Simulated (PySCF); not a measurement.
Gas-phase reaction: 3 TeF4 + 3 F2O ⇌ 3 TeF6 + O3

Energies from PySCF (xtb for GFN2), thermal terms from the rigid-rotor harmonic-oscillator model, ideal gas at 1 bar. † marks an energy on the PBE0/def2-TZVP geometry and frequencies; other levels use their own. MP2 freezes the core. All species are closed-shell singlets. B3LYP is the form with VWN-RPA correlation. Te: scalar-relativistic def2 core potential, no spin-orbit coupling. MP2 isn't extrapolated to the basis-set limit. Strong static correlation: O3. Warning, point group unlike the PBE0 one: TeF4 (GFN2-xTB).

| level | ΔH°(298 K), kJ |
|---|---|
| B3LYP/def2-TZVP† | -1024 |
| GFN2-xTB | [?] |
| MP2/def2-TZVPP† | -1332 |
| PBE/def2-SVP | -933 |
| PBE/def2-TZVP† | [?] |
| PBE0/def2-QZVP† | -1161 |
| PBE0/def2-SVP† | [?] |
| r2SCAN/def2-TZVP† | -1189 |
| LDA/def2-TZVP† | [?] |
| ωB97X-V/def2-TZVP† | -1156 |

**Question.** Complete the blanks.

**Answer.** 
- GFN2-xTB, ΔH°(298 K), kJ: -914
- PBE/def2-TZVP†, ΔH°(298 K), kJ: -1016
- PBE0/def2-SVP†, ΔH°(298 K), kJ: -946
- LDA/def2-TZVP†, ΔH°(298 K), kJ: -1151
